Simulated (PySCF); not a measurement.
Gas-phase reaction: 2 CH3CF3 + C2F4 + 4 CH = 5 CH2CF2

Energies from PySCF, thermal terms from the rigid-rotor harmonic-oscillator model, ideal gas at 1 bar. † marks an energy on the PBE0/def2-TZVP geometry and frequencies; other levels use their own. 6-31G* has spherical d functions here. Open shells (unrestricted): CH (multiplicity 2, electronic degeneracy 4); the rest are closed-shell singlets. Spin-orbit splitting is ignored; it lowers the true energy and changes the entropy of CH. B3LYP is the form with VWN-RPA correlation. The harmonic model lacks anharmonicity and excited electronic states, which grow with temperature; levels with a mode under 35 cm⁻¹ are left out. Internal rotation in CH3CF3 is treated as a harmonic vibration of one conformer, which makes the entropy rough. Warning, spin contamination: CH (B3LYP/def2-TZVP†, BLYP/def2-TZVP†, M06-2X/def2-TZVP†).

ΔH° and ΔS° at 298 K: B3LYP/6-31G* -1956 kJ, -280 J/K; B3LYP/def2-TZVP† -1965 kJ, -279 J/K; BLYP/def2-TZVP† -1991 kJ, -279 J/K; M06-2X/def2-TZVP† -1984 kJ, -279 J/K.

With the heat capacities included, give log10 K (1 bar) at 600, 800, 1600, 2000, 2500 K from B3LYP/6-31G*, B3LYP/def2-TZVP†, BLYP/def2-TZVP†, M06-2X/def2-TZVP†.


```
T (K)  B3LYP/6-31G*  B3LYP/def2-TZVP†  BLYP/def2-TZVP†  M06-2X/def2-TZVP†
-----  ------------  ----------------  ---------------  -----------------
600           155.2             156.0            158.3              157.6
800           112.4             113.0            114.7              114.2
1600           48.1              48.4             49.2               49.0
2000           35.2              35.5             36.1               35.9
2500           25.0              25.2             25.7               25.5
```
